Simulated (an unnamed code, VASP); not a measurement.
# TiSeO: VASP beside the unnamed code, part 2 of 2

One calculation is typed for both programs; each brings its own data sets. How far apart do they land? Of the first pair: The structure shown is the start of the unnamed-code relaxation below; VASP solves that cell, so the two are compared at the walk's first step.

VASP 6.6.1 and the unnamed code.

So far: Set-up; the unnamed code: relaxation, RPBE; VASP: single point, RPBE, start cell, pair 1.

## Step 3: VASP: single point, RPBE, start cell, pair 1 (continued)

Level of this step: RPBE, no spin polarisation; plane waves and PAW (Se, Ti_sv, O) (VASP).

Numbers of over 12 decimals in the logs are rounded to 6 here.

OUTCAR, selected parts (step 3):

```text
ion  position               nearest neighbor table
   1  0.667  0.333  0.371-   2 2.33   2 2.33   2 2.33
   2  0.000  0.000  0.321-   3 2.19   3 2.19   3 2.19   1 2.33   1 2.33   1 2.33
   3  0.333  0.667  0.279-   2 2.19   2 2.19   2 2.19

  LATTYP: Found a hexagonal cell.
 ALAT       =     3.1702470000
 C/A-ratio  =     9.1816618705

 Subroutine GETGRP returns: Found  6 space group operations
 (whereof  6 operations were pure point group operations)

The static configuration has the point symmetry C_3v.

 Found     10 irreducible k-points:

   k-points           NKPTS =     10   k-points in BZ     NKDIM =     10   number of bands    NBANDS=     18

   dimension x,y,z NGX =    24 NGY =   24 NGZ =  216
   dimension x,y,z NGXF=    48 NGYF=   48 NGZF=  432

   ENCUT  =  520.0 eV  38.22 Ry    6.18 a.u.   5.89  5.89 54.12*2*pi/ulx,y,z

   NELECT =      24.0000    total number of electrons

 k-points in reciprocal lattice and weights: Automatic mesh
   0.00000000  0.00000000  0.00000000       0.016
   0.12500000 -0.00000000  0.00000000       0.094
   0.25000000 -0.00000000  0.00000000       0.094
   0.37500000 -0.00000000  0.00000000       0.094
   0.50000000 -0.00000000  0.00000000       0.047
   0.12500000  0.12500000  0.00000000       0.094
   0.25000000  0.12500000  0.00000000       0.188
   0.37500000  0.12500000  0.00000000       0.188
   0.25000000  0.25000000  0.00000000       0.094
   0.37500000  0.25000000  0.00000000       0.094

 dipolmoment           0.000000      0.000000     -0.126200 electrons x Angstroem

 average (electrostatic) potential at core
       1 -62.3823       2 -85.9102       3 -78.9381

 E-fermi :  -3.9998

 k-point     1 :       0.0000    0.0000    0.0000
  band No.  band energies     occupation
    ...
      8      -7.0525      2.00000
      9      -7.0525      2.00000
     10      -5.8074      2.00000
     11      -4.1051      1.78300
     12      -4.1051      1.78300
     13      -3.2966      0.00000
     14      -3.2966      0.00000
     15      -2.8472      0.00000
     16       0.2322      0.00000
     17       0.4442      0.00000
    ...

 k-point     2 :       0.1250   -0.0000    0.0000
  band No.  band energies     occupation
    ...
      8      -7.4146      2.00000
      9      -6.9737      2.00000
     10      -5.5646      2.00000
     11      -5.2250      2.00000
     12      -4.6622      2.00000
     13      -3.2198      0.00000
     14      -2.7976      0.00000
     15      -2.5517      0.00000
     16      -0.3238      0.00000
     17       0.3124      0.00000
    ...

 k-point     3 :       0.2500   -0.0000    0.0000
  band No.  band energies     occupation
    ...
      8      -7.9353      2.00000
      9      -6.9621      2.00000
     10      -6.8535      2.00000
     11      -5.3608      2.00000
     12      -5.2588      2.00000
     13      -3.4852      0.00007
     14      -2.3167      0.00000
     15      -2.1264      0.00000
     16      -0.8388      0.00000
     17       0.1530      0.00000
    ...

  Total        4.5139853      4.5139838      1.9117888      0.0000008      0.0000000     -0.0000000
  in kB       28.5456255     28.5456164     12.0898060      0.0000052      0.0000000     -0.0000000
  external PRESSURE =      23.0603493 kB  Pullay stress =       0.0000000 kB

  energy-cutoff  :      520.00
  volume of cell :      253.36
      direct lattice vectors                 reciprocal lattice vectors
     3.170247000  0.000000000  0.000000000     0.315432835  0.182115204  0.000000000
    -1.585123000  2.745514000  0.000000000     0.000000000  0.364230523  0.000000000
     0.000000000  0.000000000 29.108136000     0.000000000  0.000000000  0.034354656

 POSITION                                       TOTAL-FORCE (eV/Angst)
 -----------------------------------------------------------------------------------
      1.58512      0.91517     10.78719        -0.000000      0.000000      4.475256
      0.00000      0.00000      9.34197        -0.000000      0.000000     -8.225190
     -0.00000      1.83034      8.13312         0.000000     -0.000000      3.749935
 -----------------------------------------------------------------------------------
    total drift:                                0.000604     -0.000283     -0.000374

  FREE ENERGIE OF THE ION-ELECTRON SYSTEM (eV)
  ---------------------------------------------------
  free  energy   TOTEN  =       -19.4911274694 eV

  energy  without entropy=      -19.4886146926  energy(sigma->0) =      -19.48987108

 vacuum level on the upper side and lower side of the slab         0.770         3.394

 total charge
# of ion       s       p       d       tot
------------------------------------------
    1        1.479   2.537   0.065   4.080
    2        2.199   6.223   1.846  10.268
    3        1.588   3.283   0.000   4.872
--------------------------------------------------
tot          5.266  12.043   1.911  19.220

[... 3 further parts left out ...]
```

This run has no spin polarisation, so a moment on Ti, if there is one, isn't seen.

## Step 4: Comparison

Known differences besides the potentials themselves: the unnamed code cuts the interaction across the vacuum, VASP repeats the sheet with a dipole correction (LDIPOL); the data sets hold 34 valence electrons in the unnamed code (on its default PAW (the set named soft_2) files) and 24 in VASP; the cutoff is 420 eV in the unnamed code and 520 eV in VASP; the unnamed code makes its cores anew for this functional, VASP keeps those of its PBE data sets. Total energies have different zeros and are not compared.

Forces (eV/Å; atoms numbered as in POSCAR):

| atom | unnamed code x, y, z | VASP x, y, z |
| --- | --- | --- |
| Se1 | 0.000, 0.000, 4.432 | 0.000, 0.000, 4.475 |
| Ti2 | 0.000, 0.000, -8.216 | 0.000, 0.000, -8.225 |
| O3 | 0.000, 0.000, 3.783 | 0.000, 0.000, 3.750 |

The forces differ by 18 meV/Å r.m.s., which is 0.5 % of the r.m.s. force of 3.362 eV/Å (both taken over all components). Where the cell holds vacuum, a pressure given here is an average over it and none of the material.

## Step 5: unnamed code: relaxation, RPBE

This run makes the geometry at which the two programs are then compared.

The structure compared here is the end of the unnamed-code relaxation.

This is the run of step 2 again, met here at its other cell.

## Step 6: VASP: single point, RPBE, relaxed cell, pair 2

The same cell, functional, mesh and smearing now go to VASP, with its own data sets.

Contents of INCAR:

```
SYSTEM = TiSeO
PREC = Accurate
ENCUT = 520
EDIFF = 1E-06
NELM = 120
ISMEAR = -1
SIGMA = 0.05
LREAL = .FALSE.
ALGO = Normal
GGA = RP
NBANDS = 18
LASPH = .TRUE.
LORBIT = 11
LWAVE = .FALSE.
LCHARG = .FALSE.
ISIF = 2
LDIPOL = .TRUE.
IDIPOL = 3
DIPOL = 0.5 0.5 0.324
LVHAR = .TRUE.
GGA_COMPAT = .FALSE.
EFERMI = MIDGAP
NELMDL = -8
```

Contents of POSCAR:

```
TiSeO
1.0
    3.2573549774     -0.0000000030      0.0000000000
   -1.6286774861      2.8209521610      0.0000000000
    0.0000000000      0.0000000000     29.1081358591
Se Ti O
1 1 1
Direct
    0.6666666667      0.3333333333      0.3726401352
    0.0000000000      0.0000000000      0.3118713238
    0.3333333333      0.6666666667      0.2864294940
```

Contents of KPOINTS:

```
Automatic mesh
0
Gamma
8 8 1
0 0 0
```

The projector-augmented-wave data sets are Se, Ti_sv and O (PBE family, release 64).

Launch:

```console
$ mpirun -np 1 vasp_std
```

Log:

```text
[banner, memory and clock lines left out]
running    1 mpi-ranks, on    1 nodes
[...]
[... a notice as in an earlier step ...]

 LDA part: xc-table for (Slater+PW92), standard interpolation
 POSCAR, INCAR and KPOINTS ok, starting setup
[...]
entering main loop
       N       E                     dE             d eps       ncg     rms          rms(c)
DAV:   1     0.197120186884E+03    0.19712E+03   -0.11112E+04   440   0.103E+03
DAV:   2     0.690948854581E+01   -0.19021E+03   -0.18386E+03   490   0.260E+02
DAV:   3    -0.252096029611E+02   -0.32119E+02   -0.31936E+02   576   0.105E+02
DAV:   4    -0.267348671365E+02   -0.15253E+01   -0.15213E+01   514   0.222E+01
[...]
DAV:  27    -0.211505357830E+02   -0.43551E-05   -0.18259E-07   328   0.248E-03    0.292E-04
DAV:  28    -0.211505384416E+02   -0.26586E-05   -0.60262E-08   324   0.113E-03    0.386E-04
DAV:  29    -0.211505394244E+02   -0.98287E-06   -0.23254E-08   302   0.839E-04
   1 F= -.21150539E+02 E0= -.21147258E+02  d E =-.656242E-02
```

Hardware: 1 MPI rank of Intel Xeon Platinum 8488C (Sapphire Rapids), shared host.

Parts of OUTCAR (step 6):

```text
  Total        0.0910703      0.0910703      0.0303216      0.0000000     -0.0000000     -0.0000000
  in kB        0.5455217      0.5455217      0.1816299      0.0000000     -0.0000000     -0.0000000
  external PRESSURE =       0.4242245 kB  Pullay stress =       0.0000000 kB

 POSITION                                       TOTAL-FORCE (eV/Angst)
 -----------------------------------------------------------------------------------
      1.62868      0.94032     10.84686         0.000000     -0.000000      0.021138
      0.00000      0.00000      9.07799         0.000000      0.000000      0.007542
      0.00000      1.88063      8.33743        -0.000000      0.000000     -0.028680
 -----------------------------------------------------------------------------------
    total drift:                                0.000000     -0.000000      0.000424

  FREE ENERGIE OF THE ION-ELECTRON SYSTEM (eV)
  ---------------------------------------------------
  free  energy   TOTEN  =       -21.1505394244 eV

  energy  without entropy=      -21.1439770007  energy(sigma->0) =      -21.14725821

[... 1 part as in an earlier step ...]

[... 2 further parts left out ...]
[key lines of the parts left out:]
E-fermi :  -2.3617
```

## Step 7: Comparison

What differs besides the data sets and the points named for the pairs above, as far as they apply: the data sets hold 34 valence electrons in the unnamed code (on its default PAW (the set named soft_2) files) and 24 in VASP. Total energies have different zeros and are not compared.

Both answers:

| quantity | unnamed code | VASP | difference |
| --- | --- | --- | --- |
| gap on the k mesh (eV) | 0.186 | 0.186 | 0.000 |

The largest component of a force difference here is 29 meV/Å. A gap on the mesh is an upper bound, since the band edges may lie between its points. Where the cell holds vacuum, a pressure given here is an average over it and none of the material.

## Step 8: Summary of results

```json
{
 "r.m.s. force difference (single point, RPBE, start cell, pair 1)": "0.55 % of the r.m.s. force",
 "r.m.s. force difference (single point, RPBE, relaxed cell, pair 2)": "12 meV/Å"
}
```

What this shows: The r.m.s. force difference is 12 meV/Å (single point, RPBE, relaxed cell, pair 2), at about the 12 meV/Å picked in this series as the mark of a large difference. The data sets hold unlike numbers of valence electrons (34 in the unnamed code and 24 in VASP), so part of the differences may come from the potentials. What causes the difference of the single point, RPBE, relaxed cell, pair 2 pair stays open here. How closely two codes agree says nothing of how well the functional describes the real material.

[Lines on the potential files, build, host, timing and source positions are cut from VASP's logs without a mark.]

[Logs are printed without paths, hosts, clocks, repeated set-up lines and the standing remarks that a program may print on its own settings, such as how far it seeks lower states.]

[Hosts, paths, dates, database ids (printed as entryN), source tags and the programs' standing remarks are cut or masked in the printed files.]

[VASP runs that did not converge can be left out without a line of their own.]
